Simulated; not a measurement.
A set of cells, compared by their band gap.

Cell A: Si (diamond, Fd-3m), 128 atoms in the cell, the relaxed perfect crystal repeated, atoms not moved again, k-point mesh 2×2×2 on the run's own vectors.

Cell B: a supercell of 128 sites of Si (diamond, Fd-3m) with two times Te on a Si site (4 Si at 2.68 Å); the closest two of these centres are 10.9 Å apart; spin state with PBE: run without spin, k-point mesh 2×2×2.
```yaml
crystal:
  lattice:
    - [15.47067, 0.00000, 0.00000]
    - [7.73533, 13.39799, 0.00000]
    - [7.73533, 4.46600, 12.63175]
  atoms:
    - { symbol: Si, position: [0.07082, 0.07082, 0.07082] }
    - { symbol: Te, position: [0.00000, 0.00000, 0.00000] }
    - { symbol: Si, position: [0.06282, 0.06282, 0.31299] }
    - { symbol: Si, position: [0.99918, 0.99918, 0.25419] }
    - { symbol: Si, position: [0.06282, 0.06282, 0.56137] }
    - { symbol: Si, position: [0.00000, 0.00000, 0.50000] }
    - { symbol: Si, position: [0.07082, 0.07082, 0.78755] }
    - { symbol: Si, position: [0.99918, 0.99918, 0.74745] }
    - { symbol: Si, position: [0.06282, 0.31299, 0.06282] }
    - { symbol: Si, position: [0.99918, 0.25419, 0.99918] }
    - { symbol: Si, position: [0.06214, 0.31262, 0.31262] }
    - { symbol: Si, position: [0.00027, 0.24985, 0.24985] }
    - { symbol: Si, position: [0.06282, 0.31299, 0.56137] }
    - { symbol: Si, position: [0.00027, 0.24985, 0.50003] }
    - { symbol: Si, position: [0.06264, 0.31301, 0.81218] }
    - { symbol: Si, position: [0.99918, 0.25419, 0.74745] }
    - { symbol: Si, position: [0.06282, 0.56137, 0.06282] }
    - { symbol: Si, position: [0.00000, 0.50000, 0.00000] }
    - { symbol: Si, position: [0.06282, 0.56137, 0.31299] }
    - { symbol: Si, position: [0.00027, 0.50003, 0.24985] }
    - { symbol: Si, position: [0.06137, 0.56282, 0.56282] }
    - { symbol: Si, position: [0.00000, 0.50000, 0.50000] }
    - { symbol: Si, position: [0.06137, 0.56282, 0.81299] }
    - { symbol: Si, position: [0.00003, 0.50027, 0.74985] }
    - { symbol: Si, position: [0.07082, 0.78755, 0.07082] }
    - { symbol: Si, position: [0.99918, 0.74745, 0.99918] }
    - { symbol: Si, position: [0.06264, 0.81218, 0.31301] }
    - { symbol: Si, position: [0.99918, 0.74745, 0.25419] }
    - { symbol: Si, position: [0.06137, 0.81299, 0.56282] }
    - { symbol: Si, position: [0.00003, 0.74985, 0.50027] }
    - { symbol: Si, position: [0.06264, 0.81218, 0.81218] }
    - { symbol: Si, position: [0.00003, 0.74985, 0.74985] }
    - { symbol: Si, position: [0.31299, 0.06282, 0.06282] }
    - { symbol: Si, position: [0.25419, 0.99918, 0.99918] }
    - { symbol: Si, position: [0.31262, 0.06214, 0.31262] }
    - { symbol: Si, position: [0.24985, 0.00027, 0.24985] }
    - { symbol: Si, position: [0.31299, 0.06282, 0.56137] }
    - { symbol: Si, position: [0.24985, 0.00027, 0.50003] }
    - { symbol: Si, position: [0.31301, 0.06264, 0.81218] }
    - { symbol: Si, position: [0.25419, 0.99918, 0.74745] }
    - { symbol: Si, position: [0.31262, 0.31262, 0.06214] }
    - { symbol: Si, position: [0.24985, 0.24985, 0.00027] }
    - { symbol: Si, position: [0.31262, 0.31262, 0.31262] }
    - { symbol: Si, position: [0.25000, 0.25000, 0.25000] }
    - { symbol: Si, position: [0.31218, 0.31218, 0.56264] }
    - { symbol: Si, position: [0.24985, 0.24985, 0.50003] }
    - { symbol: Si, position: [0.31218, 0.31218, 0.81301] }
    - { symbol: Si, position: [0.25000, 0.25000, 0.75000] }
    - { symbol: Si, position: [0.31299, 0.56137, 0.06282] }
    - { symbol: Si, position: [0.24985, 0.50003, 0.00027] }
    - { symbol: Si, position: [0.31218, 0.56264, 0.31218] }
    - { symbol: Si, position: [0.24985, 0.50003, 0.24985] }
    - { symbol: Si, position: [0.28755, 0.57082, 0.57082] }
    - { symbol: Si, position: [0.24745, 0.49918, 0.49918] }
    - { symbol: Si, position: [0.31218, 0.56264, 0.81301] }
    - { symbol: Si, position: [0.24745, 0.49918, 0.75419] }
    - { symbol: Si, position: [0.31301, 0.81218, 0.06264] }
    - { symbol: Si, position: [0.25419, 0.74745, 0.99918] }
    - { symbol: Si, position: [0.31218, 0.81301, 0.31218] }
    - { symbol: Si, position: [0.25000, 0.75000, 0.25000] }
    - { symbol: Si, position: [0.31218, 0.81301, 0.56264] }
    - { symbol: Si, position: [0.24745, 0.75419, 0.49918] }
    - { symbol: Si, position: [0.31301, 0.81218, 0.81218] }
    - { symbol: Si, position: [0.25000, 0.75000, 0.75000] }
    - { symbol: Si, position: [0.56137, 0.06282, 0.06282] }
    - { symbol: Si, position: [0.50000, 0.00000, 0.00000] }
    - { symbol: Si, position: [0.56137, 0.06282, 0.31299] }
    - { symbol: Si, position: [0.50003, 0.00027, 0.24985] }
    - { symbol: Si, position: [0.56282, 0.06137, 0.56282] }
    - { symbol: Si, position: [0.50000, 0.00000, 0.50000] }
    - { symbol: Si, position: [0.56282, 0.06137, 0.81299] }
    - { symbol: Si, position: [0.50027, 0.00003, 0.74985] }
    - { symbol: Si, position: [0.56137, 0.31299, 0.06282] }
    - { symbol: Si, position: [0.50003, 0.24985, 0.00027] }
    - { symbol: Si, position: [0.56264, 0.31218, 0.31218] }
    - { symbol: Si, position: [0.50003, 0.24985, 0.24985] }
    - { symbol: Si, position: [0.57082, 0.28755, 0.57082] }
    - { symbol: Si, position: [0.49918, 0.24745, 0.49918] }
    - { symbol: Si, position: [0.56264, 0.31218, 0.81301] }
    - { symbol: Si, position: [0.49918, 0.24745, 0.75419] }
    - { symbol: Si, position: [0.56282, 0.56282, 0.06137] }
    - { symbol: Si, position: [0.50000, 0.50000, 0.00000] }
    - { symbol: Si, position: [0.57082, 0.57082, 0.28755] }
    - { symbol: Si, position: [0.49918, 0.49918, 0.24745] }
    - { symbol: Si, position: [0.57082, 0.57082, 0.57082] }
    - { symbol: Te, position: [0.50000, 0.50000, 0.50000] }
    - { symbol: Si, position: [0.56282, 0.56282, 0.81299] }
    - { symbol: Si, position: [0.49918, 0.49918, 0.75419] }
    - { symbol: Si, position: [0.56282, 0.81299, 0.06137] }
    - { symbol: Si, position: [0.50027, 0.74985, 0.00003] }
    - { symbol: Si, position: [0.56264, 0.81301, 0.31218] }
    - { symbol: Si, position: [0.49918, 0.75419, 0.24745] }
    - { symbol: Si, position: [0.56282, 0.81299, 0.56282] }
    - { symbol: Si, position: [0.49918, 0.75419, 0.49918] }
    - { symbol: Si, position: [0.56214, 0.81262, 0.81262] }
    - { symbol: Si, position: [0.50027, 0.74985, 0.74985] }
    - { symbol: Si, position: [0.78755, 0.07082, 0.07082] }
    - { symbol: Si, position: [0.74745, 0.99918, 0.99918] }
    - { symbol: Si, position: [0.81218, 0.06264, 0.31301] }
    - { symbol: Si, position: [0.74745, 0.99918, 0.25419] }
    - { symbol: Si, position: [0.81299, 0.06137, 0.56282] }
    - { symbol: Si, position: [0.74985, 0.00003, 0.50027] }
    - { symbol: Si, position: [0.81218, 0.06264, 0.81218] }
    - { symbol: Si, position: [0.74985, 0.00003, 0.74985] }
    - { symbol: Si, position: [0.81218, 0.31301, 0.06264] }
    - { symbol: Si, position: [0.74745, 0.25419, 0.99918] }
    - { symbol: Si, position: [0.81301, 0.31218, 0.31218] }
    - { symbol: Si, position: [0.75000, 0.25000, 0.25000] }
    - { symbol: Si, position: [0.81301, 0.31218, 0.56264] }
    - { symbol: Si, position: [0.75419, 0.24745, 0.49918] }
    - { symbol: Si, position: [0.81218, 0.31301, 0.81218] }
    - { symbol: Si, position: [0.75000, 0.25000, 0.75000] }
    - { symbol: Si, position: [0.81299, 0.56282, 0.06137] }
    - { symbol: Si, position: [0.74985, 0.50027, 0.00003] }
    - { symbol: Si, position: [0.81301, 0.56264, 0.31218] }
    - { symbol: Si, position: [0.75419, 0.49918, 0.24745] }
    - { symbol: Si, position: [0.81299, 0.56282, 0.56282] }
    - { symbol: Si, position: [0.75419, 0.49918, 0.49918] }
    - { symbol: Si, position: [0.81262, 0.56214, 0.81262] }
    - { symbol: Si, position: [0.74985, 0.50027, 0.74985] }
    - { symbol: Si, position: [0.81218, 0.81218, 0.06264] }
    - { symbol: Si, position: [0.74985, 0.74985, 0.00003] }
    - { symbol: Si, position: [0.81218, 0.81218, 0.31301] }
    - { symbol: Si, position: [0.75000, 0.75000, 0.25000] }
    - { symbol: Si, position: [0.81262, 0.81262, 0.56214] }
    - { symbol: Si, position: [0.74985, 0.74985, 0.50027] }
    - { symbol: Si, position: [0.81262, 0.81262, 0.81262] }
    - { symbol: Si, position: [0.75000, 0.75000, 0.75000] }
```

Cell C: a supercell of 128 sites of Si (diamond, Fd-3m) with two times Te on a Si site (3 Si at 2.58 Å); the closest two of these centres are 3.3 Å apart; spin state with PBE: run without spin, k-point mesh 2×2×2.
```
CELL_PARAMETERS angstrom
     15.47067     0.00000     0.00000
      7.73533    13.39799     0.00000
      7.73533     4.46600    12.63175
ATOMIC_POSITIONS crystal
  Si 0.06249 0.06247 0.06247
  Si 0.00005 0.99998 0.99998
  Si 0.06191 0.06290 0.31229
  Si 0.99994 0.00036 0.24963
  Si 0.06191 0.06290 0.56290
  Si 0.99862 0.00174 0.49982
  Si 0.06249 0.06247 0.81258
  Si 0.99994 0.00036 0.75008
  Si 0.06191 0.31229 0.06290
  Si 0.99994 0.24963 0.00036
  Si 0.06210 0.31263 0.31263
  Si 0.99976 0.25001 0.25001
  Si 0.06191 0.31229 0.56290
  Si 0.99976 0.25001 0.50023
  Si 0.06208 0.31215 0.81288
  Si 0.99994 0.24963 0.75008
  Si 0.06191 0.56290 0.06290
  Si 0.99862 0.49982 0.00174
  Si 0.06191 0.56290 0.31229
  Si 0.99976 0.50023 0.25001
  Si 0.05731 0.56302 0.56302
  Si 0.99862 0.49982 0.49982
  Si 0.05731 0.56302 0.81665
  Si 0.00046 0.49955 0.75000
  Si 0.06249 0.81258 0.06247
  Si 0.99994 0.75008 0.00036
  Si 0.06208 0.81288 0.31215
  Si 0.99994 0.75008 0.24963
  Si 0.05731 0.81665 0.56302
  Si 0.00046 0.75000 0.49955
  Si 0.06208 0.81288 0.81288
  Si 0.00046 0.75000 0.75000
  Si 0.31221 0.06248 0.06248
  Si 0.24985 0.99994 0.99994
  Si 0.31240 0.06227 0.31266
  Si 0.24934 0.00153 0.24920
  Si 0.31221 0.06248 0.56283
  Si 0.24934 0.00153 0.49993
  Si 0.31271 0.06154 0.81288
  Si 0.24985 0.99994 0.75026
  Si 0.31240 0.31266 0.06227
  Si 0.24934 0.24920 0.00153
  Si 0.31240 0.31266 0.31266
  Si 0.25000 0.25000 0.25000
  Si 0.31288 0.30864 0.56334
  Si 0.24934 0.24920 0.49993
  Si 0.31288 0.30864 0.81514
  Si 0.24978 0.24904 0.75059
  Si 0.31221 0.56283 0.06248
  Si 0.24934 0.49993 0.00153
  Si 0.31288 0.56334 0.30864
  Si 0.24934 0.49993 0.24920
  Te 0.27708 0.57431 0.57431
  Si 0.23982 0.49192 0.49192
  Si 0.31288 0.56334 0.81514
  Si 0.23982 0.49192 0.77635
  Si 0.31271 0.81288 0.06154
  Si 0.24985 0.75026 0.99994
  Si 0.31288 0.81514 0.30864
  Si 0.24978 0.75059 0.24904
  Si 0.31288 0.81514 0.56334
  Si 0.23982 0.77635 0.49192
  Si 0.31271 0.81288 0.81288
  Si 0.24978 0.75059 0.75059
  Si 0.56265 0.06256 0.06256
  Si 0.50029 0.00002 0.00002
  Si 0.56265 0.06256 0.31224
  Si 0.49979 0.00096 0.24962
  Si 0.56316 0.06097 0.56257
  Si 0.50029 0.00002 0.49967
  Si 0.56316 0.06097 0.81330
  Si 0.50010 0.00023 0.74984
  Si 0.56265 0.31224 0.06256
  Si 0.49979 0.24962 0.00096
  Si 0.56272 0.31191 0.31191
  Si 0.49979 0.24962 0.24962
  Si 0.57268 0.28615 0.57058
  Si 0.49962 0.24736 0.49916
  Si 0.56272 0.31191 0.81346
  Si 0.49962 0.24736 0.75386
  Si 0.56316 0.56257 0.06097
  Si 0.50029 0.49967 0.00002
  Si 0.57268 0.57058 0.28615
  Si 0.49962 0.49916 0.24736
  Si 0.57268 0.57058 0.57058
  Te 0.53542 0.48819 0.48819
  Si 0.56316 0.56257 0.81330
  Si 0.49962 0.49916 0.75386
  Si 0.56316 0.81330 0.06097
  Si 0.50010 0.74984 0.00023
  Si 0.56272 0.81346 0.31191
  Si 0.49962 0.75386 0.24736
  Si 0.56316 0.81330 0.56257
  Si 0.49962 0.75386 0.49916
  Si 0.56250 0.81250 0.81250
  Si 0.50010 0.74984 0.74984
  Si 0.81245 0.06252 0.06252
  Si 0.75001 0.00003 0.00003
  Si 0.81256 0.06214 0.31242
  Si 0.75001 0.00003 0.24992
  Si 0.81388 0.06076 0.56268
  Si 0.75059 0.99960 0.49960
  Si 0.81256 0.06214 0.81287
  Si 0.75059 0.99960 0.75021
  Si 0.81256 0.31242 0.06214
  Si 0.75001 0.24992 0.00003
  Si 0.81204 0.31250 0.31250
  Si 0.75042 0.24962 0.24962
  Si 0.81204 0.31250 0.56295
  Si 0.75519 0.24585 0.49948
  Si 0.81256 0.31242 0.81287
  Si 0.75042 0.24962 0.75035
  Si 0.81388 0.56268 0.06076
  Si 0.75059 0.49960 0.99960
  Si 0.81204 0.56295 0.31250
  Si 0.75519 0.49948 0.24585
  Si 0.81388 0.56268 0.56268
  Si 0.75519 0.49948 0.49948
  Si 0.81274 0.56227 0.81249
  Si 0.75059 0.49960 0.75021
  Si 0.81256 0.81287 0.06214
  Si 0.75059 0.75021 0.99960
  Si 0.81256 0.81287 0.31242
  Si 0.75042 0.75035 0.24962
  Si 0.81274 0.81249 0.56227
  Si 0.75059 0.75021 0.49960
  Si 0.81274 0.81249 0.81249
  Si 0.75040 0.74987 0.74987
```

Plane-wave PAW calculations with the program, its PAW set soft_1, cutoff 420 eV, 500 eV for r2SCAN. The structures are at rest with PBE, within the held lattices; other levels are single points on them. Neutral cells; Fermi-Dirac smearing of at most 0.05 eV in the solids, energies taken to zero width. The lattices are those relaxed with PBE, so at other levels the solids can be strained, which adds to the spread. Larger cells are relaxed from a start prepared with the learned potential CHGNet, on a coarser mesh till forces fall under 0.03 eV/Å, which some starts already meet. No structure search was made; lower ones may exist. Spin-orbit coupling is left out. No correction for cell size. A dispersion term ran beside these levels; it doesn't touch the electrons. Gaps are highest filled to lowest empty Kohn-Sham level on the run's k-point mesh, states of defects and surfaces included; edges off the mesh make the true gap smaller, and under 0.08 eV counts as none; a gap is called direct where the least direct separation is within 0.02 eV of it.

Task: Predict the band gap (eV) of each cell with PBE.

Result: 
```
cell   PBE
----  ----
A     0.65
B     none
C     none
```

With PBE the value is lowest for B and C and highest for A.

Task: And at the other levels?

Result: 
| system | r2SCAN |
|---|---|
| A | 0.83 |
| B | none |
| C | none |

With r2SCAN the value is lowest for B and C and highest for A.
